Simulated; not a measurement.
An input for the program (Sb2Se3 (quintuple layer)):

```yaml
crystal:
  lattice:
    - [4.0634055082, 0.0, 0.0]
    - [-2.0317027541, 3.519012396, 0.0]
    - [0.0, 0.0, 37.0]
  atoms:
    - { symbol: Se, position: [0.0, 0.0, 0.5] }
    - { symbol: Sb, position: [0.3333333333, 0.6666666667, 0.5511895415] }
    - { symbol: Sb, position: [0.6666666667, 0.3333333333, 0.4488104585] }
    - { symbol: Se, position: [0.6666666667, 0.3333333333, 0.5932210228] }
    - { symbol: Se, position: [0.3333333333, 0.6666666667, 0.4067789772] }
  periodic: [true, true, false]
kpoints:
  mp_grid: { grid: [3, 3, 1] }
hamiltonian:
  xc: pbe
  pseudopotentials: { kind: paw, paw: { folder: soft_1 } }
scf:
  occupations: { method: fixed }
gw:
  n_empty_bands: 303
  ecut_chi: 100
  qp_bands: [v1, c1]
  qp_kpoints: []
  bse:
    transition_bands: [v9, c5]
    qp_source: scissors
    spin: singlet
    broadening: 0.05
    e_max: 5
    de: 0.05
    n_excitons: 12
    scissors: 0.367
```

```sh
dft run input.yaml --threads 4 --pin off --max-ram 17510MiB --backend cpu --events-out ev --progress --plain --runs-dir out
```

Question: Estimate wall time and host memory on 4 threads of Arm Neoverse V2, shared host.

It took 35 s; on shared hardware allow 18 s to 70 s. Peak host memory was 1.9 GiB. The sizes that set the cost: 10299 plane waves a state, 3 irreducible k points, 342 bands summed, 1231 plane waves in the screening, 432 rows in the electron-hole matrix and 9 SCF cycles.

The matrix is small, so building the kernel's matrix elements and any screening outweighs its diagonalisation.

[Paths, hosts, dates, memory and timing lines, banners, echoed tables and standing remarks are left out of the program output.]

[Logs are printed without paths, hosts, clocks, repeated set-up lines and the standing remarks that a program may print on its own settings, such as how far it seeks lower states.]

[Runs of the session that timed out or met a known fault of the program may be left out.]

[Cells called generated may have been cut or substituted from an entry of the Crystallography Open Database or the Materials Project.]

[Hosts, paths, dates, database ids (printed as entryN), source tags and the programs' standing remarks are cut or masked in the printed files.]
